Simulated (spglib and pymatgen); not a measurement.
# LaPdPb structure problem

Here is the system:

```cif
data_La3Pb3Pd3
_chemical_formula_sum 'La3 Pd3 Pb3'
_space_group_name_H-M_alt 'P 1'
_space_group_IT_number 1
_cell_length_a 7.85593
_cell_length_b 7.85593
_cell_length_c 4.21893
_cell_angle_alpha 90.000
_cell_angle_beta 90.000
_cell_angle_gamma 120.000
loop_
_space_group_symop_operation_xyz
  'x, y, z'
loop_
_atom_site_label
_atom_site_type_symbol
_atom_site_fract_x
_atom_site_fract_y
_atom_site_fract_z
_atom_site_occupancy
La1 La 0.41149 0.41149 0.50000 1
La2 La 0.00000 0.58851 0.50000 1
La3 La 0.58851 0.00000 0.50000 1
Pd1 Pd 0.66667 0.33333 0.00000 1
Pd2 Pd 0.33333 0.66667 0.00000 1
Pd3 Pd 0.00000 0.00000 0.50000 1
Pb1 Pb 0.74670 0.74670 0.00000 1
Pb2 Pb 0.00000 0.25330 0.00000 1
Pb3 Pb 0.25330 0.00000 0.00000 1
```

Q: Find the space group, the conventional cell and the occupied Wyckoff positions.

A: Hexagonal, point group -6m2, Pearson symbol hP9; the primitive cell holds 9 atoms. Sites, in one of the equivalent choices of origin:

Space group P-62m (No. 189); a = b = 7.8559 Å, c = 4.2189 Å, α = β = 90.00°, γ = 120.00°

| atom | site | symmetry | x | y | z |
|---|---|---|---|---|---|
| La | 3g | m2m | 0.4115 | 0.4115 | 0.5000 |
| Pd | 2c | -6.. | 0.3333 | 0.6667 | 0.0000 |
| Pd | 1b | -62m | 0.0000 | 0.0000 | 0.5000 |
| Pb | 3f | m2m | 0.0000 | 0.2533 | 0.0000 |

Coordinates from mp-1080654 of the Materials Project (computed, not measured). (spglib and pymatgen; tolerance 0.01 Å.)
